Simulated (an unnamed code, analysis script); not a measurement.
# Easy axis and orbital moments of InNi2SbO6

Wanted: the easy axis, the anisotropy energy and the orbital moments of InNi2SbO6, with the cost of each level.

Calculated with the unnamed code; PBEsol with U = 6 eV on Ni d (ortho-atomic projectors), PAW set soft_1 (files made for PBE).

**Measured values to reproduce.**

For Ni2InSbO6, trigonal corundum-related Ni3TeO6 type (solid state reaction powder, 1.7 K), “Spin and Dipole Ordering in Ni2InSbO6 and Ni2ScSbO6 with corundum-related structure” (2013, arxiv:1304.0474) gives, by neutron powder diffraction: moment (ordered Ni moment, helical model, equal on both Ni sites) 1.89 ± 0.05 μB [refined within an incommensurate spiral model; moment direction in the basal plane not …].

This is a report of a sequence of runs, with most program output left out.

In doubt: warnings of the run leave room for a lower electronic state (step 2), so energies may not be the lowest and differences between runs may mislead.

## 1. The structure

The structure is trigonal, space group R3 (No. 146). Conventional cell: a = 5.286 Å, b = 5.286 Å, c = 14.240 Å, α = 90.00°, β = 90.00°, γ = 120.00°. Nearest to In lie 6 O at 2.13 to 2.29 Å. Nearest to Ni lie 6 O at 2.05 to 2.15 Å. Ni has 6 O at 2.08 to 2.16 Å nearest. Nearest to Sb lie 6 O at 2.00 to 2.06 Å. Nearest to O lie 1 Sb at 2.00 Å and 2 Ni at 2.08 to 2.15 Å and 1 In at 2.29 Å. O has 2 Ni at 2.05 to 2.16 Å and 1 Sb at 2.06 Å and 1 In at 2.13 Å nearest. Farther neighbours and most contacts between anions are not listed.

The cell comes from the Materials Project, a database of computed structures, and the real compound, where it exists, may take another one.

The cell of this run holds 10 atoms, 2 of them with a starting moment; values «a cell» refer to the cell of the run in question.

## 2. Collinear start 1: ferro ++

The order that a run ends on hangs on its start, so several orders are typed and the lowest is carried on. The program's own search can turn an unstable start over.

Contents of input.yaml:

```yaml
crystal:
  lattice:
    - [2.6431540372, 1.5260256949, 4.7466677741]
    - [-2.6431540372, 1.5260256949, 4.7466677741]
    - [0.0, -3.0520513898, 4.7466677741]
  atoms:
    - { symbol: In, position: [0.205683, 0.205683, 0.205683] }
    - { symbol: Ni, position: [0.998368, 0.998368, 0.998368], spin: 2.0 }
    - { symbol: Ni, position: [0.49317433, 0.49317433, 0.49317433], spin: 2.0 }
    - { symbol: Sb, position: [0.695951, 0.695951, 0.695951] }
    - { symbol: O, position: [0.786458, 0.083862, 0.412867] }
    - { symbol: O, position: [0.083862, 0.412867, 0.786458] }
    - { symbol: O, position: [0.412867, 0.786458, 0.083862] }
    - { symbol: O, position: [0.30214, 0.88285, 0.615045] }
    - { symbol: O, position: [0.88285, 0.615045, 0.30214] }
    - { symbol: O, position: [0.615045, 0.30214, 0.88285] }
magnetization:
  spin_polarized: true
kpoints:
  mp_grid: { grid: [6, 6, 6] }
hamiltonian:
  xc: pbesol
  hubbard:
    projectors: ortho-atomic
    sites: [{ species: Ni, l: d, u_eff: 6.0 }]
  pseudopotentials: { kind: paw, paw: { folder: soft_1 }, xc_functional: pbe }
scf:
  occupations: { method: fermi_dirac, width: 0.05 }
  max_iter: 120
  convergence: { dr2_threshold: 1.0e-08 }
output:
  write_density: true
  write_potential: true
  elf: true
  volumetric_format: npy
```

Launch:

```
> dft run input.yaml --threads 1 --pin off --max-ram 2048MiB --backend cpu --events-out ev --progress --plain --runs-dir out
```

Run time: 4.9 min. Hardware: 1 thread of Arm Neoverse V1, shared host; peak memory 1.4 GiB.

It ends ferromagnetic, with 1.70 μB on the largest site.

## 3. Collinear start 2: antiferro +-

A self-consistent run from these starting moments shows which magnetic state they lead to.

input.yaml, as its differences from that of step 2:

```diff
@@ -8,3 +8,3 @@
     - { symbol: Ni, position: [0.998368, 0.998368, 0.998368], spin: 2.0 }
-    - { symbol: Ni, position: [0.49317433, 0.49317433, 0.49317433], spin: 2.0 }
+    - { symbol: Ni, position: [0.49317433, 0.49317433, 0.49317433], spin: -2.0 }
     - { symbol: Sb, position: [0.695951, 0.695951, 0.695951] }
@@ -30,6 +30 @@
   convergence: { dr2_threshold: 1.0e-08 }
-output:
-  write_density: true
-  write_potential: true
-  elf: true
-  volumetric_format: npy
```

Wall time 4.5 min (1 thread); peak memory 1.4 GiB.

It ends in a compensated ferrimagnetic state, with 1.68 μB on the largest site.

## 4. Which start is lowest

| typed order | atoms | final state | energy (meV/atom) | largest moment (μB) |
| --- | --- | --- | --- | --- |
| ferro ++ | 10 | ferromagnetic | 4.88 | 1.70 |
| antiferro +- | 10 | in a compensated ferrimagnetic state | 0.00 | 1.68 |

The session goes on from the lowest state with moments found, typed antiferro +-.

Spin moment in the atom's sphere by atom:

| atom | spin moment in the atom's sphere (μB) |
| --- | --- |
| In1 | 0.00 |
| Ni2 | 1.67 |
| Ni3 | -1.68 |
| Sb4 | 0.00 |
| O5 | 0.01 |
| O6 | 0.01 |
| O7 | 0.01 |
| O8 | 0.00 |
| O9 | 0.00 |
| O10 | 0.00 |

Tables count atoms from 1; parts of the log count from 0.

## 5. Moments along [001], mesh 5×5×5

Spin–orbit coupling ties the moments to the lattice. One self-consistent run is made for each direction, alike in all else, and the energies are subtracted.

Contents of input.yaml:

```yaml
crystal:
  lattice:
    - [2.6431540372, 1.5260256949, 4.7466677741]
    - [-2.6431540372, 1.5260256949, 4.7466677741]
    - [0.0, -3.0520513898, 4.7466677741]
  atoms:
    - { symbol: In, position: [0.205683, 0.205683, 0.205683] }
    - { symbol: Ni, position: [0.998368, 0.998368, 0.998368], spin: 1.67, spin_axis: [0.0, 0.0, -1.0] }
    - { symbol: Ni, position: [0.49317433, 0.49317433, 0.49317433], spin: 1.68, spin_axis: [0.0, 0.0, 1.0] }
    - { symbol: Sb, position: [0.695951, 0.695951, 0.695951] }
    - { symbol: O, position: [0.786458, 0.083862, 0.412867] }
    - { symbol: O, position: [0.083862, 0.412867, 0.786458] }
    - { symbol: O, position: [0.412867, 0.786458, 0.083862] }
    - { symbol: O, position: [0.30214, 0.88285, 0.615045] }
    - { symbol: O, position: [0.88285, 0.615045, 0.30214] }
    - { symbol: O, position: [0.615045, 0.30214, 0.88285] }
kpoints:
  mp_grid: { grid: [5, 5, 5] }
hamiltonian:
  xc: pbesol
  hubbard:
    projectors: ortho-atomic
    sites: [{ species: Ni, l: d, u_eff: 6.0 }]
  pseudopotentials: { kind: paw_fr, paw: { folder: soft_1 }, xc_functional: pbe }
scf:
  occupations: { method: fermi_dirac, width: 0.05 }
  max_iter: 120
  convergence: { dr2_threshold: 1.0e-08 }
basis:
  ecutwfc: 420.0
magnetization:
  noncollinear: true
  spin_orbit: true
output:
  hubbard: { sites: [{ species: Ni, l: d }] }
  write_density: true
  write_potential: true
  elf: true
  volumetric_format: npy
```

Wall time 13 min (1 thread); peak memory 1.6 GiB.

It ends antiferromagnetic, with 1.67 μB on the largest site. The orbital moment of Ni no. 2 has a size of 0.18 μB.

Orbital moment of the d or f shell by atom:

| atom | x (μB) | y (μB) | z (μB) | size |
| --- | --- | --- | --- | --- |
| Ni2 | 0.000 | 0.000 | -0.179 | 0.179 |
| Ni3 | 0.000 | 0.000 | 0.183 | 0.183 |

## 6. Moments along [100], mesh 5×5×5

input.yaml, the sections that differ from step 5:

```yaml
crystal:
  lattice:
    - [2.6431540372, 1.5260256949, 4.7466677741]
    - [-2.6431540372, 1.5260256949, 4.7466677741]
    - [0.0, -3.0520513898, 4.7466677741]
  atoms:
    - { symbol: In, position: [0.205683, 0.205683, 0.205683] }
    - { symbol: Ni, position: [0.998368, 0.998368, 0.998368], spin: 1.67, spin_axis: [-0.5, 0.866025, 0.0] }
    - { symbol: Ni, position: [0.49317433, 0.49317433, 0.49317433], spin: 1.68, spin_axis: [0.5, -0.866025, 0.0] }
    - { symbol: Sb, position: [0.695951, 0.695951, 0.695951] }
    - { symbol: O, position: [0.786458, 0.083862, 0.412867] }
    - { symbol: O, position: [0.083862, 0.412867, 0.786458] }
    - { symbol: O, position: [0.412867, 0.786458, 0.083862] }
    - { symbol: O, position: [0.30214, 0.88285, 0.615045] }
    - { symbol: O, position: [0.88285, 0.615045, 0.30214] }
    - { symbol: O, position: [0.615045, 0.30214, 0.88285] }
output:
  hubbard: { sites: [{ species: Ni, l: d }] }
# kpoints, hamiltonian, scf, basis, magnetization: as in step 5
```

Launch:

```
> dft run input.yaml --threads 2 --pin off --max-ram 4096MiB --backend cpu --events-out ev --progress --plain --runs-dir out
```

Wall time 24 min (2 threads); peak memory 3.6 GiB.

It ends canted antiferromagnetic, with 1.67 μB on the largest site. The orbital moment of Ni no. 2 has a size of 0.17 μB.

## 7. Moments along [120], mesh 5×5×5

input.yaml, as its differences from that of step 6:

```diff
@@ -7,4 +7,4 @@
     - { symbol: In, position: [0.205683, 0.205683, 0.205683] }
-    - { symbol: Ni, position: [0.998368, 0.998368, 0.998368], spin: 1.67, spin_axis: [-0.5, 0.866025, 0.0] }
-    - { symbol: Ni, position: [0.49317433, 0.49317433, 0.49317433], spin: 1.68, spin_axis: [0.5, -0.866025, 0.0] }
+    - { symbol: Ni, position: [0.998368, 0.998368, 0.998368], spin: 1.67, spin_axis: [0.866025, 0.5, 0.0] }
+    - { symbol: Ni, position: [0.49317433, 0.49317433, 0.49317433], spin: 1.68, spin_axis: [-0.866025, -0.5, 0.0] }
     - { symbol: Sb, position: [0.695951, 0.695951, 0.695951] }
```

Wall time 27 min (2 threads); peak memory 3.6 GiB; 54 min of CPU time.

It ends canted antiferromagnetic, with 1.67 μB on the largest site. The orbital moment of Ni no. 2 has a size of 0.17 μB.

## 8. Moments along [001], mesh 6×6×6

The anisotropy is a small difference of large sums over k, so the mesh is changed to 6×6×6.

input.yaml, the sections that differ from step 7:

```yaml
crystal:
  lattice:
    - [2.6431540372, 1.5260256949, 4.7466677741]
    - [-2.6431540372, 1.5260256949, 4.7466677741]
    - [0.0, -3.0520513898, 4.7466677741]
  atoms:
    - { symbol: In, position: [0.205683, 0.205683, 0.205683] }
    - { symbol: Ni, position: [0.998368, 0.998368, 0.998368], spin: 1.67, spin_axis: [0.0, 0.0, -1.0] }
    - { symbol: Ni, position: [0.49317433, 0.49317433, 0.49317433], spin: 1.68, spin_axis: [0.0, 0.0, 1.0] }
    - { symbol: Sb, position: [0.695951, 0.695951, 0.695951] }
    - { symbol: O, position: [0.786458, 0.083862, 0.412867] }
    - { symbol: O, position: [0.083862, 0.412867, 0.786458] }
    - { symbol: O, position: [0.412867, 0.786458, 0.083862] }
    - { symbol: O, position: [0.30214, 0.88285, 0.615045] }
    - { symbol: O, position: [0.88285, 0.615045, 0.30214] }
    - { symbol: O, position: [0.615045, 0.30214, 0.88285] }
kpoints:
  mp_grid: { grid: [6, 6, 6] }
# hamiltonian, scf, basis, magnetization, output: as in step 7
```

The job ended after 9.7 min (2 threads; peak memory 2.7 GiB).

It ends antiferromagnetic, with 1.67 μB on the largest site. The orbital moment of Ni no. 2 has a size of 0.18 μB.

## 9. Moments along [120], mesh 6×6×6

input.yaml, as its differences from that of step 8:

```diff
@@ -7,4 +7,4 @@
     - { symbol: In, position: [0.205683, 0.205683, 0.205683] }
-    - { symbol: Ni, position: [0.998368, 0.998368, 0.998368], spin: 1.67, spin_axis: [0.0, 0.0, -1.0] }
-    - { symbol: Ni, position: [0.49317433, 0.49317433, 0.49317433], spin: 1.68, spin_axis: [0.0, 0.0, 1.0] }
+    - { symbol: Ni, position: [0.998368, 0.998368, 0.998368], spin: 1.67, spin_axis: [0.866025, 0.5, 0.0] }
+    - { symbol: Ni, position: [0.49317433, 0.49317433, 0.49317433], spin: 1.68, spin_axis: [-0.866025, -0.5, 0.0] }
     - { symbol: Sb, position: [0.695951, 0.695951, 0.695951] }
```

Launch:

```
> dft run input.yaml --threads 4 --pin off --max-ram 8192MiB --backend cpu --events-out ev --progress --plain --runs-dir out
```

Wall time 9 min (4 threads); peak memory 6.5 GiB.

The run was cut off at the time left to it in the session, and no result is taken from it.

The spin–orbit runs not shown (1) differ from those above in the direction alone.

## 10. Side runs that gave no result

| changed | outcome |
| --- | --- |
| none (memory cap of the command) | refused or stopped by the program |

## 11. The ladder

Directions (Cartesian, up to a sign that does not matter): [001] = (0, 0, -1); [100] = (-0.5, 0.866, 0); [120] = (0.866, 0.5, 0); 45 degrees from [001] = (-0.354, 0.612, -0.707).

Energies by direction:

| method | basis | mesh | smearing (eV) | E [001] (meV/cell) | E [100] (meV/cell) | E [120] (meV/cell) | E 45 degrees from [001] (meV/cell) | cost of the runs that converged (core minutes) |
| --- | --- | --- | --- | --- | --- | --- | --- | --- |
| self-consistent | PAW set soft_1 | 5x5x5 | 0.05 | 0 | -0.0822 | -0.0822 | -0.0409 | 170 |

Atoms are numbered from 1 in the order of the input (the log counts from 0); those that repeat these sizes, with either sign, are left out. Spin and orbital moments of the d and f shells:

| method | basis | mesh | direction | atom | shell spin along it (μB) | orbital moment along it (μB) |
| --- | --- | --- | --- | --- | --- | --- |
| self-consistent | PAW set soft_1 | 5x5x5 | [001] | Ni no. 2 | 1.658 | 0.1794 |
| self-consistent | PAW set soft_1 | 5x5x5 | [001] | Ni no. 3 | -1.67 | -0.183 |
| self-consistent | PAW set soft_1 | 5x5x5 | [100] | Ni no. 2 | 1.657 | 0.1718 |
| self-consistent | PAW set soft_1 | 5x5x5 | [100] | Ni no. 3 | -1.669 | -0.1841 |
| self-consistent | PAW set soft_1 | 5x5x5 | [120] | Ni no. 2 | 1.657 | 0.1718 |
| self-consistent | PAW set soft_1 | 5x5x5 | [120] | Ni no. 3 | -1.669 | -0.1841 |
| self-consistent | PAW set soft_1 | 5x5x5 | 45 degrees from [001] | Ni no. 2 | 1.657 | 0.1756 |
| self-consistent | PAW set soft_1 | 5x5x5 | 45 degrees from [001] | Ni no. 3 | -1.67 | -0.1837 |

## 12. Results

```json
{"easy direction among those tried, spin–orbit part": "not resolved", "hardest less easiest direction, mesh 5x5x5": "0.0822 meV a cell of 10 atoms", "orbital moment of Ni no. 3 along its axis, moments [100]": "-0.184 μB"}
```

In words: The easy direction is not settled; the one level with all directions favours [100] and [120], by 0.0822 meV a cell against the hardest one tried, on the mesh 5x5x5. With moments 45 degrees from [001] the sublattices cant to a net spin moment of 0.118 μB a cell: weak ferromagnetism by spin–orbit coupling. On Ni no. 3 the orbital moment's part along the typed axis, for moments [100], is parallel to the spin, 11 % of it. The computed spin is that inside the atom's sphere, and the spin state or order of the run can differ from the sample's. The measured moment belongs to a modulated order, which these cells can't hold. Under a U each direction can settle in its own orbital filling, and a small difference of fillings would enter these energies unseen. Only a few collinear orders of small cells were compared at the start, and the real order can be another. Magnetic dipole terms are not in these energies. Point dipoles of the size of the site spins add -0.0032 meV for «[100]», -0.0032 meV for «[120]» and -0.0016 meV for «45 degrees from [001]» against «[001]», which leaves the lowest direction as it is.

Computed beside measured:

| quantity | measured | spin moment (collinear run) | spin plus orbital moment (spin–orbit run) |
| --- | --- | --- | --- |
| moment (Ni) (μB) | 1.89 | 1.68 (-11.1 %) | 1.86 (-1.8 %) |

Measured values from arxiv:1304.0474 (2013).

Verdict: For the moment, of the levels listed nearest comes spin plus orbital moment (spin–orbit run) (-1.8 %) and farthest spin moment (collinear run) (-11.1 %). No cell relaxation is part of this session.

[Logs and program files are shortened in this print: banners, set-up blocks, solver, clock and traceback lines can be left out without a mark of their own.]

[Logs are printed without paths, hosts, clocks, repeated set-up lines and the standing remarks that a program may print on its own settings, such as how far it seeks lower states.]

[Hosts, paths, dates, database ids (printed as entryN), source tags and the programs' standing remarks are cut or masked in the printed files.]
